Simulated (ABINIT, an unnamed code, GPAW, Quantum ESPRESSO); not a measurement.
## One structure in several programs: YAl2Ge2 (P1, 5 atoms in the cell)

Self-consistent single point.

```xyz
5
Lattice="4.2909 0.0000 0.0000 -2.1454 3.7160 0.0000 0.0000 0.0000 6.6215" Properties=species:S:1:pos:R:3 pbc="T T T"
Y     -0.0034     0.0194     0.0274
Al     2.1395     1.2378     2.2976
Al    -0.0086     2.4765     4.2886
Ge     2.1441     1.2523     4.9157
Ge     0.0192     2.4459     1.7137
```

Shared settings, as the unnamed code writes them: kpoints.mp_grid.grid = 3 3 2; scf.occupations.method = fermi_dirac; scf.occupations.width = 0.1 eV. Potentials and cutoffs stand in the table.

| code | model | pressure (GPa) | largest force (eV/Å) | cutoff |
|---|---|---|---|---|
| ABINIT | PBEsol, norm-conserving pseudopotentials (PseudoDojo nc-sr-04 PBEsol standard) | -2.29 | 0.385 | 39 Ha |
| unnamed code | PBEsol, PAW files made with PBE | -2.30 | 0.383 | default |
| Quantum ESPRESSO | PBEsol, PSlibrary ultrasoft (PBE) pseudopotentials | -1.67 | 0.392 | 45 Ry |
| GPAW | PBEsol, GPAW PAW datasets PBEsol (made by gpaw-setup) | -2.01 | 0.381 | 600 eV |

Size of the force on each atom (eV/Å): Sizes of forces hide their directions.

```tsv
code	Y1	Al2	Al3	Ge4	Ge5
ABINIT	0.249	0.385	0.111	0.225	0.384
unnamed code	0.248	0.383	0.110	0.221	0.381
Quantum ESPRESSO	0.253	0.392	0.115	0.184	0.379
GPAW	0.248	0.381	0.106	0.183	0.372
```

The spread over the programs that give each value: pressure within 0.63 GPa; largest force within 0.011 eV/Å.

The unnamed code's pressure is given at a fixed set of plane waves, as the other plane-wave codes print theirs.

On the base mesh (5 5 3) the same programs gave: the unnamed code pressure -2.56 GPa; Quantum ESPRESSO pressure -1.92 GPa; ABINIT pressure -2.55 GPa; GPAW pressure -2.26 GPa.

The starting cell comes from a database of computed structures (which also holds hypothetical and non-ambient phases and stackings), without a prior relaxation at this level. Its atoms were displaced at random from the sites of space group no. 164.

Left out of this page: CP2K (on another mesh).

Keys are those of the unnamed code.
